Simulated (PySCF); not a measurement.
Gas-phase reaction: Li2Br2 + 2 HBr = 2 LiH + 2 Br2

Energies from PySCF, thermal terms from the rigid-rotor harmonic-oscillator model, ideal gas at 1 bar. † marks an energy on the PBE0/def2-TZVP geometry and frequencies; other levels use their own. 6-31G* has spherical d functions here. All species are closed-shell singlets. Br: all electrons, no relativistic terms.

PBE0/def2-SVP† gives ΔH°(298 K) = 921 kJ.

Q: What do LDA/def2-TZVP†, PBE0/def2-QZVP†, HF/6-31G* give?

A: LDA/def2-TZVP†: 878 kJ; PBE0/def2-QZVP†: 891 kJ; HF/6-31G*: 947 kJ. For scale, ΔH°(298 K) is 921 kJ at this level, 883 kJ at ωB97M-V/def2-TZVP†, and runs from 409 to 975 kJ over the 20 levels computed.
